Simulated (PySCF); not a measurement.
Gas-phase reaction: SiHCl₂ + SiH = 2 HCl + 2 Si

Method: PySCF energies plus ideal-gas RRHO corrections (1 bar). † marks an energy on the PBE0/def2-TZVP geometry and frequencies; other levels use their own. MP2 and CCSD(T) freeze the core. 6-31G* has spherical d functions here. Open shells (unrestricted): SiHCl₂ (multiplicity 2), SiH (multiplicity 2, electronic degeneracy 4), Si (multiplicity 3, electronic degeneracy 9); the rest are closed-shell singlets. Spin-orbit splitting is ignored; it lowers the true energy and changes the entropy of SiH, Si. SiHCl₂: computed as isolated molecules; such fragments, hydroxides, amides, oligomers or adducts are transient or little studied in the gas. MP2 isn't extrapolated to the basis-set limit; its ΔH°(298 K) is 446.1 kJ in def2-SVP and 486.8 kJ in def2-TZVPP. CCSD(T) isn't extrapolated to the basis-set limit; its ΔH°(298 K) is 427.1 kJ in def2-SVP and 468.9 kJ in def2-TZVPP. The harmonic model lacks anharmonicity and excited electronic states, which grow with temperature; levels with a mode under 35 cm⁻¹ are left out.

```json
[
 {"level": "CCSD(T)/def2-SVP†", "ΔE electronic, kJ": "424", "ΔH°(298 K), kJ": "427", "ΔS°(298 K), J/K": "216", "ΔG°(800 K), kJ": "253"},
 {"level": "HF/6-31G*", "ΔE electronic, kJ": "384", "ΔH°(298 K), kJ": "385", "ΔS°(298 K), J/K": "217", "ΔG°(800 K), kJ": "209"},
 {"level": "MP2/def2-SVP†", "ΔE electronic, kJ": "443", "ΔH°(298 K), kJ": "446", "ΔS°(298 K), J/K": "216", "ΔG°(800 K), kJ": "272"},
 {"level": "MP2/def2-TZVPP†", "ΔE electronic, kJ": "484", "ΔH°(298 K), kJ": "487", "ΔS°(298 K), J/K": "216", "ΔG°(800 K), kJ": "312"},
 {"level": "PBE/def2-SVP", "ΔE electronic, kJ": "510", "ΔH°(298 K), kJ": "513", "ΔS°(298 K), J/K": "215", "ΔG°(800 K), kJ": "340"},
 {"level": "PBE0/def2-SVP†", "ΔE electronic, kJ": "498", "ΔH°(298 K), kJ": "501", "ΔS°(298 K), J/K": "216", "ΔG°(800 K), kJ": "327"},
 {"level": "PBE0/def2-TZVP", "ΔE electronic, kJ": "510", "ΔH°(298 K), kJ": "513", "ΔS°(298 K), J/K": "216", "ΔG°(800 K), kJ": "339"},
 {"level": "LDA/def2-TZVP†", "ΔE electronic, kJ": "580", "ΔH°(298 K), kJ": "582", "ΔS°(298 K), J/K": "216", "ΔG°(800 K), kJ": "408"}
]
```
ΔH° is lowest at HF/6-31G* and highest at LDA/def2-TZVP†. No reference value is set beside these.
